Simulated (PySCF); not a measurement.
Gas-phase reaction: 5 CH₃F + C₃H₄ (allene) ⇌ 2 CH₂F + 3 C₂H₅F

Energies from PySCF, thermal terms from the rigid-rotor harmonic-oscillator model, ideal gas at 1 bar. † marks an energy on the PBE0/def2-TZVP geometry and frequencies; other levels use their own. 6-31G* has spherical d functions here. Open shells (unrestricted): CH₂F (multiplicity 2); the rest are closed-shell singlets. CH₂F: computed as isolated molecules; such fragments, hydroxides, amides, oligomers or adducts are transient or little studied in the gas. The harmonic model lacks anharmonicity and excited electronic states, which grow with temperature; levels with a mode under 35 cm⁻¹ are left out. Internal rotation in C₂H₅F is treated as a harmonic vibration of one conformer, which makes the entropy rough.

```tsv
level	ΔE electronic, kJ	ΔH°(298 K), kJ	ΔS°(298 K), J/K	ΔG°(600 K), kJ
BLYP/def2-TZVP†	135	135	-92	189
HF/6-31G*	-4	-6	-97	51
PBE/def2-SVP	62	65	-93	119
PBE0/def2-QZVP†	75	75	-92	129
PBE0/def2-SVP†	40	40	-92	94
PBE0/def2-TZVP	71	71	-92	125
r2SCAN/def2-TZVP†	62	62	-92	116
LDA/def2-TZVP†	76	76	-92	130
```
ΔH° is lowest at HF/6-31G* and highest at BLYP/def2-TZVP†. No reference value is set beside these.
